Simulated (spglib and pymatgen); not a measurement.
Film: LaGe2PdRh, P4/nmm, origin choice 1 (No. 129), a = b = 4.3252 Å, c = 10.3641 Å, α = β = γ = 90.00°.

Substrate: Cu, Fm-3m (No. 225), a = b = c = 3.5774 Å, α = β = γ = 90.00°; face (111).

Problem. Find a small coincidence cell for low-index faces of LaGe2PdRh on Cu (111), and its misfit.

Solution. This is not unique; one that fits is lattice matching after Zur and McGill, cells up to 250 Å², about 3 % in length and 1 % in angle, strain as put on the film; geometry alone, chemistry at the interface ignored.

```
film face  film meshes  substrate meshes  area (Å²)  side 1 (Å)  side 2 (Å)  angle (°)  strain 1 (%)  strain 2 (%)
---------  -----------  ----------------  ---------  ----------  ----------  ---------  ------------  ------------
(001)                3                10       55.4        4.38       12.65       90.0          +1.3          -2.5
(100)                1                 8       44.3        4.38       10.12       90.0          +1.3          -2.4
(110)             none                 –          –           –           –          –             –             –
(101)                2                18       99.8        4.38       22.77       90.0          +1.3          +1.4
```

Cu: Coordinates from mp-30 of the Materials Project (computed, not measured).

Structure: Materials Project mp-1222856, relaxed with DFT. Analysis: spglib and pymatgen, 0.01 Å.
